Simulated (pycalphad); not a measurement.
An equivalent pycalphad script:

```python
from pycalphad import Database, equilibrium, calculate, variables as v
import numpy as np
db = Database('COST507.tdb')
comps = ['W', 'AL', 'VA']
phases = ['AL12W', 'AL2W', 'AL4W', 'AL5W', 'AL77W23', 'AL7W3', 'BCC_A2', 'FCC_A1', 'LIQUID']
eq = equilibrium(db, comps, phases, {v.X('AL'): 0.086, v.T: np.arange(3050, 499, -100), v.P: 101325, v.N: 1}, output=['HM', 'SM'])
```

Computed with pycalphad from the COST 507 light-alloy database (1999), at 1 atm. No gas phase is included, though pure Al would boil below 2777 °C. The database dates from 1999; later assessments differ in places, in temperatures and in the compounds included. Phase fractions are per mole of atoms. Diffusion is slow at the low end, where real alloys seldom reach equilibrium.

Results at three of the temperatures:

```
T = 1150.00 K, P = 101325 Pa, N = 1 mol of atoms
G = -56613 J/mol, H = 21996 J/mol, S = 68.36 J/(mol K)  (SER reference)
chemical potentials (J/mol): W -55959, Al -63571
phase             fraction       x(W)      x(Al)
BCC_A2              1.0000     0.9140     0.0860
```

```
T = 950.00 K, P = 101325 Pa, N = 1 mol of atoms
G = -43466 J/mol, H = 16303 J/mol, S = 62.92 J/(mol K)  (SER reference)
chemical potentials (J/mol): W -42777, Al -50792
phase             fraction       x(W)      x(Al)
BCC_A2              0.9806     0.9281     0.0719
AL4W                0.0194     0.2000     0.8000
```

```
T = 750.00 K, P = 101325 Pa, N = 1 mol of atoms
G = -31525 J/mol, H = 10690 J/mol, S = 56.29 J/(mol K)  (SER reference)
chemical potentials (J/mol): W -30731, Al -39956
phase             fraction       x(W)      x(Al)
BCC_A2              0.9513     0.9506     0.0494
AL4W                0.0487     0.2000     0.8000
```

Changes of the phase set, refined by bisection:

| T (°C) | phases above | phases below |
|---|---|---|
| 1776.6 | bcc + liquid | bcc |
| 796.6 | bcc | AL4W + bcc |

Database names, with the compositions (at.%) that they take in these runs: AL4W: Al 80 W 20. BCC_A2 is bcc.
